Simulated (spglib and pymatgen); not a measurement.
## Cr₃AgO₈: a form to analyse

An unreduced description of a crystal follows.

```
CELL_PARAMETERS angstrom
      9.16917     0.88274    -5.35161
      1.06594     2.59457    -4.17207
      3.76377     3.28481     0.56411
ATOMIC_POSITIONS crystal
  Ag 0.22040 0.08404 0.35389
  Cr 0.72040 0.58404 0.85389
  Cr 0.49767 0.16028 0.43013
  Cr 0.94313 0.00780 0.27765
  O  0.67241 0.85646 0.12631
  O  0.76839 0.31162 0.58147
  O  0.28682 0.27918 0.54903
  O  0.51614 0.50837 0.27202
  O  0.92466 0.65971 0.43576
  O  0.51614 0.00217 0.77822
  O  0.15398 0.88890 0.15875
  O  0.92466 0.16591 0.92956
```

Find the space group, the conventional cell and the occupied Wyckoff positions.

Monoclinic, point group 2/m, Pearson symbol mS24; the primitive cell holds 12 atoms. Sites, in one of the equivalent choices of origin:

Space group C2/m (No. 12); a = 8.421 Å, b = 5.494 Å, c = 6.844 Å, α = γ = 90.00°, β = 92.12°

```csv
atom,site,symmetry,x,y,z
Cr,2a,2/m,0.0000,0.0000,0.0000
Cr,4i,m,0.1465,0.5000,0.2227
Ag,2c,2/m,0.5000,0.5000,0.5000
O,4i,m,0.2616,0.0000,0.5664
O,4i,m,0.2756,0.5000,0.0480
O,8j,1,0.0330,0.2469,0.2043
```

The structure is the DFT-relaxed one (GGA, GGA+U or r2SCAN) of Materials Project entry mp-546111. Worked out with spglib and pymatgen to 0.01 Å.
